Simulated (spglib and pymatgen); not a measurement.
Simulated powder pattern, Fe Kα, λ = 1.93735 Å (kinematic, ideal powder, no thermal factors, no anomalous dispersion; the 14 strongest lines at most, above 1 %, up to 2θ = 90°):

```csv
2θ (°),I/Imax (%)
29.18,34
29.44,54
32.96,13
41.59,40
41.92,100
41.94,99
42.65,47
44.25,16
51.60,17
60.50,25
61.09,37
76.09,18
77.56,21
77.60,21
```

Task: Which structure gives this pattern?
A) Mn2Tl2O7, Fd-3m, origin choice 1 (No. 227), a = b = c = 9.9106 Å, α = β = γ = 90.00°
B) Na4(NiO2)5, P-1 (No. 2), a = 5.1060 Å, b = 6.2386 Å, c = 6.8242 Å, α = 109.79°, β = 96.37°, γ = 106.11°
C) TlNiO3, P2₁/c (No. 14), a = 5.3276 Å, b = 5.4575 Å, c = 9.3538 Å, α = γ = 90.00°, β = 124.68°
D) La4Ni3O10, I4/mmm (No. 139), a = b = 3.8730 Å, c = 28.0059 Å, α = β = γ = 90.00°

Result: C, TlNiO3, P2₁/c (No. 14), a = 5.3276 Å, b = 5.4575 Å, c = 9.3538 Å, α = γ = 90.00°, β = 124.68°

Other candidates: Mn2Tl2O7, DFT-relaxed, Materials Project mp-22354; La4Ni3O10, DFT-relaxed, Materials Project mp-19298; Na4(NiO2)5, DFT-relaxed, Materials Project mp-753301.

The structure is the DFT-relaxed one (GGA, GGA+U or r2SCAN) of Materials Project entry mp-1178989. Analysis: spglib and pymatgen, 0.01 Å.
